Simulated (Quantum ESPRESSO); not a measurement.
Quantum ESPRESSO run on TiAl (P4mm, 2 atoms in the cell): self-consistent single point.

Method: PBE, SSSP 1.1.2 efficiency (PBE) pseudopotentials (plane waves; Quantum ESPRESSO).

```
TiAl
1.0
    2.84415     0.00000     0.00000
    0.00000     2.84415     0.00000
    0.00000     0.00000     4.09035
Ti Al
1 1
Direct
  0.00000   0.00000   0.01222
  0.50000   0.50000   0.50000
```

Reference input (self-consistent single point, DFT, PBE, plane waves, SSSP 1.1.2 efficiency (PBE) pseudopotentials): ecutwfc = 50 Ry; ecutrho = 400 Ry; occupations = smearing; smearing = gaussian; degauss = 0.0073499 Ry; potentials = {Ti: ti_pbe_v1.4.uspp.F.UPF, Al: Al.pbe-n-kjpaw_psl.1.0.0.UPF}; K_POINTS = automatic 7 7 5 0 0 0; conv_thr = 1e-09 Ry; mixing_beta = 0.3. This run's input differs from it in these lines:

```diff
@@ -18,3 +18,3 @@
  smearing = 'gaussian',
- degauss = 0.0073499,
+ degauss = 0.02205,
 /
@@ -31,3 +31,3 @@
 K_POINTS automatic
-7 7 5  0 0 0
+19 19 13  0 0 0
```

Output (repeated stretches shortened):

```
     Self-consistent Calculation

     iteration #  1     ecut=    50.00 Ry     beta= 0.30

     negative rho (up, down):  1.218E-03 0.000E+00

     total energy              =    -158.72965983 Ry
     estimated scf accuracy    <       0.52778228 Ry

     iteration #  2     ecut=    50.00 Ry     beta= 0.30

     negative rho (up, down):  1.109E-03 0.000E+00

     total energy              =    -158.81183077 Ry
     estimated scf accuracy    <       0.05344684 Ry

     iteration #  3     ecut=    50.00 Ry     beta= 0.30

     negative rho (up, down):  9.546E-04 0.000E+00

     total energy              =    -158.81288969 Ry
     estimated scf accuracy    <       0.01088611 Ry

   [... 7 blocks of this kind left out ...]

     iteration # 11     ecut=    50.00 Ry     beta= 0.30

     negative rho (up, down):  7.876E-04 0.000E+00

     total energy              =    -158.81521718 Ry
     estimated scf accuracy    <          8.6E-09 Ry

     iteration # 12     ecut=    50.00 Ry     beta= 0.30

     negative rho (up, down):  7.876E-04 0.000E+00
     End of self-consistent calculation

     Number of k-points >= 100: set verbosity='high' to print the bands.

     the Fermi energy is    10.7436 ev

!    total energy              =    -158.81521718 Ry
     estimated scf accuracy    <          4.3E-10 Ry
     smearing contrib. (-TS)   =      -0.00607798 Ry
     internal energy E=F+TS    =    -158.80913920 Ry

     convergence has been achieved in  12 iterations

     negative rho (up, down):  7.876E-04 0.000E+00

     Forces acting on atoms (cartesian axes, Ry/au):

     atom    1 type  1   force =     0.00000000    0.00000000   -0.01061287
     atom    2 type  2   force =     0.00000000    0.00000000    0.01061287

     Total force =     0.015009     Total SCF correction =     0.000002

     negative rho (up, down):  7.876E-04 0.000E+00
          total   stress  (Ry/bohr**3)                   (kbar)     P=      -18.34
  -0.00013218   0.00000000   0.00000000          -19.44        0.00        0.00
   0.00000000  -0.00013218   0.00000000            0.00      -19.44        0.00
   0.00000000   0.00000000  -0.00010974            0.00        0.00      -16.14

   JOB DONE.
```

The run converged in 12 iterations. Against the reference run the free energy goes down by 20.0 meV/atom, the pressure stays near -1.83 GPa while the zz stress (positive for compression) goes from -2.20 to -1.61 GPa and the largest force goes from 0.283 to 0.273 eV/Å.

The starting cell has typed, rounded lattice constants, without a prior relaxation at this level. Its lattice was rescaled by up to half a per cent. One atom was moved a little off its site on purpose. Spin polarisation is off.

Cost on one core of a shared machine: roughly 50 s.
